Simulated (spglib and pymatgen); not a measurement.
Film: Cs2P3, Fmmm (No. 69), a = 9.4704 Å, b = 10.1167 Å, c = 15.1341 Å, α = β = γ = 90.00°.

Substrate: TiO2, P4₂/mnm (No. 136), a = b = 4.5998 Å, c = 2.9592 Å, α = β = γ = 90.00°; face (001).

Q: Find a small coincidence cell for low-index faces of Cs2P3 on TiO2 (001), and its misfit.

A: One answer among several that fit: lattice matching after Zur and McGill, cells up to 250 Å², about 3 % in length and 1 % in angle, strain as put on the film; geometry alone, chemistry at the interface ignored.

```csv
film face,film meshes,substrate meshes,area (Å²),side 1 (Å),side 2 (Å),angle (°),strain 1 (%),strain 2 (%)
(100),none,–,–,–,–,–,–,–
(010),3,10,211.6,9.20,23.45,78.7,-2.9,+1.1
(001),none,–,–,–,–,–,–,–
(110),none,–,–,–,–,–,–,–
```

TiO2: Coordinates from mp-2657 of the Materials Project (computed, not measured).

Coordinates from mp-14652 of the Materials Project (computed, not measured). Analysis: spglib and pymatgen, 0.01 Å.
